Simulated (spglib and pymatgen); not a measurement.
InAgSnSe4 in I-4

Space group I-4 (No. 82); a = b = 6.0281 Å, c = 11.4502 Å, α = β = γ = 90.00°

```csv
atom,site,symmetry,x,y,z
In,2b,-4..,0.0000,0.0000,0.5000
Ag,2d,-4..,0.5000,0.0000,0.2500
Sn,2c,-4..,0.0000,0.5000,0.2500
Se,8g,1,0.2610,0.2768,0.3856
```

### Question
State what symmetry allows for the dielectric, piezoelectric and elastic tensors.

### Answer
Point group: -4
Centre of inversion: no
Chiral (Sohncke) group: no
Spontaneous polarisation: forbidden
Dielectric tensor: 2 independent; non-zero ε11, ε22, ε33
Piezoelectric tensor: 4 independent; non-zero d14, d15, d24, d25, d31, d32, d36
Elastic tensor: 7 independent; non-zero C11, C12, C13, C16, C22, C23, C26, C33, C44, C55, C66

(Cartesian frame: a along x, b in the xy plane; Voigt indices.)

The structure is the DFT-relaxed one (GGA, GGA+U or r2SCAN) of Materials Project entry mp-1223888. By spglib and pymatgen, symprec 0.01 Å.
